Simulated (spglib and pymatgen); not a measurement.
Space group R-3m, hexagonal axes (No. 166); a = b = 3.395 Å, c = 13.712 Å, α = β = 90.00°, γ = 120.00°

| atom | site | symmetry | x | y | z |
|---|---|---|---|---|---|
| Na | 3a | -3m | 0.0000 | 0.0000 | 0.0000 |
| H | 3b | -3m | 0.0000 | 0.0000 | 0.5000 |
| F | 6c | 3m | 0.0000 | 0.0000 | 0.4171 |

**Question.** How many optical modes are there at Γ, of which symmetry, and which show in IR and Raman spectra?

**Answer.** Point group -3m, 4 atoms in the primitive cell, 12 modes. Γ = A1g + Eg + 3A2u + 3Eu. Acoustic: A2u + Eu. IR active: 2A2u + 2Eu. Raman active: A1g + Eg. Silent: none. (Labels as in phonopy's character tables, standard setting.)

The structure is the DFT-relaxed one (GGA, GGA+U or r2SCAN) of Materials Project entry mp-27837. Worked out with spglib and pymatgen to 0.01 Å.
